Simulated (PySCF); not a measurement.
Gas-phase reaction: 2 NaOH → Na2(OH)2

Computed with PySCF and rigid-rotor harmonic-oscillator thermochemistry at 1 bar. The comparison is the NASA 1993 polynomial table, which mixes measured and estimated data. After a fit of one offset per element over all species, the range-separated, M06-2X, PBE0/def2-QZVP and CCSD(T)/def2-TZVPP enthalpies, where run, lie to one side of the table for NaOH (+16 kJ/mol): a fault of the table's entry, another state or a shared error of the levels is possible; this was not checked at source. † marks an energy on the PBE0/def2-TZVP geometry and frequencies; other levels use their own. MP2 freezes the core. 6-31G* has spherical d functions here. All species are closed-shell singlets. B3LYP is the form with VWN-RPA correlation. For Na the outer core is correlated in a valence basis, which is rough. For this reaction the table lies outside the span of B3LYP, CCSD(T), M06-2X, MP2, PBE0, r2SCAN, ωB97M-V, ωB97X-V in their largest bases here; which side is off was not settled. MP2 isn't extrapolated to the basis-set limit. The table's entry may be an old estimate for NaOH, Na2(OH)2 (not checked at source). Warning, point group unlike the PBE0 one: NaOH (B3LYP/6-31G*).

| level | ΔH°(298 K), kJ |
|---|---|
| table | -212.0 |
| B3LYP/6-31G* | [?] |
| B3LYP/def2-TZVP† | [?] |
| M06-2X/def2-TZVP† | -260.1 |
| MP2/def2-SVP† | [?] |
| PBE/def2-TZVP† | -250.4 |
| PBE0/def2-QZVP† | [?] |
| PBE0/def2-SVP† | -292.3 |
| LDA/def2-TZVP† | -267.9 |
| ωB97M-V/def2-TZVP† | -256.6 |

Question: Some entries are withheld; supply them.

Answer: 
- B3LYP/6-31G*, ΔH°(298 K), kJ: -284.1
- B3LYP/def2-TZVP†, ΔH°(298 K), kJ: -251.0
- MP2/def2-SVP†, ΔH°(298 K), kJ: -289.4
- PBE0/def2-QZVP†, ΔH°(298 K), kJ: -247.5
